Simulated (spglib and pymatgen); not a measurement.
## Eu₃Ga₅: a form to analyse

```
CELL_PARAMETERS angstrom
      2.27153    -5.43884     0.00000
      2.27153     5.43884     0.00000
      0.00000     0.00000    15.16135
ATOMIC_POSITIONS crystal
  Eu 0.37536 0.62464 0.25000
  Eu 0.62464 0.37536 0.75000
  Eu 0.09125 0.90875 0.39125
  Eu 0.90875 0.09125 0.60875
  Eu 0.90875 0.09125 0.89125
  Eu 0.09125 0.90875 0.10875
  Ga 0.67061 0.32939 0.25000
  Ga 0.32939 0.67061 0.75000
  Ga 0.61699 0.38301 0.53284
  Ga 0.38301 0.61699 0.46716
  Ga 0.38301 0.61699 0.03284
  Ga 0.61699 0.38301 0.96716
  Ga 0.20604 0.79396 0.59792
  Ga 0.79396 0.20604 0.40208
  Ga 0.79396 0.20604 0.09792
  Ga 0.20604 0.79396 0.90208
```

Task: Convert this structure to an XYZ file.

Result: 
```xyz
16
Lattice="2.2715 -5.4388 0.0000 2.2715 5.4388 0.0000 0.0000 0.0000 15.1614" Properties=species:S:1:pos:R:3 pbc="T T T"
Eu     2.2715     1.3558     3.7903
Eu     2.2715    -1.3558    11.3710
Eu     2.2715     4.4463     5.9319
Eu     2.2715    -4.4463     9.2295
Eu     2.2715    -4.4463    13.5126
Eu     2.2715     4.4463     1.6488
Ga     2.2715    -1.8558     3.7903
Ga     2.2715     1.8558    11.3710
Ga     2.2715    -1.2726     8.0786
Ga     2.2715     1.2726     7.0828
Ga     2.2715     1.2726     0.4979
Ga     2.2715    -1.2726    14.6635
Ga     2.2715     3.1976     9.0653
Ga     2.2715    -3.1976     6.0961
Ga     2.2715    -3.1976     1.4846
Ga     2.2715     3.1976    13.6768
```

Structure: Materials Project mp-1184542, relaxed with DFT. By spglib and pymatgen, symprec 0.01 Å.
